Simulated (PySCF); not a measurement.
Gas-phase reaction: 2 Ge2H6 + C4H6 (butadiene) + 3 C4H10 (n-butane) ⇌ 4 Ge(CH3)4

Energies from PySCF, thermal terms from the rigid-rotor harmonic-oscillator model, ideal gas at 1 bar. S°(298 K) at PBE0/def2-TZVP differs from the NASA 1993 table for C4H10 (n-butane) (-9 J/mol/K); whether the harmonic model or the table's entry is off was not settled. † marks an energy on the PBE0/def2-TZVP geometry and frequencies; other levels use their own. MP2 and CCSD(T) freeze the core. 6-31G* has spherical d functions here. All species are closed-shell singlets. B3LYP is the form with VWN-RPA correlation. Ge: all electrons, no relativistic terms. MP2 isn't extrapolated to the basis-set limit; its ΔH°(298 K) is -397.3 kJ in def2-SVP and -580.8 kJ in def2-TZVPP. CCSD(T) isn't extrapolated to the basis-set limit. The harmonic model lacks anharmonicity and excited electronic states, which grow with temperature; levels with a mode under 35 cm⁻¹ are left out. Internal rotation in Ge2H6, C4H6 (butadiene), C4H10 (n-butane), Ge(CH3)4 is treated as a harmonic vibration of one conformer, which makes the entropy rough.

```csv
level,"ΔE electronic, kJ","ΔH°(298 K), kJ","ΔS°(298 K), J/K","ΔG°(1600 K), kJ"
B3LYP/6-31G*,-368,-319,-260,21
B3LYP/def2-TZVP†,-432,-391,-266,-46
BLYP/def2-TZVP†,-405,-364,-266,-19
CCSD(T)/def2-SVP†,-366,-325,-266,20
HF/6-31G*,-333,-291,-277,69
HF/def2-TZVP†,-400,-359,-266,-14
MP2/def2-SVP†,-438,-397,-266,-53
PBE/def2-SVP,-395,-354,-259,-21
PBE0/def2-TZVP,-489,-448,-266,-103
r2SCAN/def2-TZVP†,-512,-471,-266,-126
ωB97M-V/def2-TZVP†,-523,-482,-266,-137
```
ΔH° is lowest at ωB97M-V/def2-TZVP† and highest at HF/6-31G*. No reference value is set beside these.
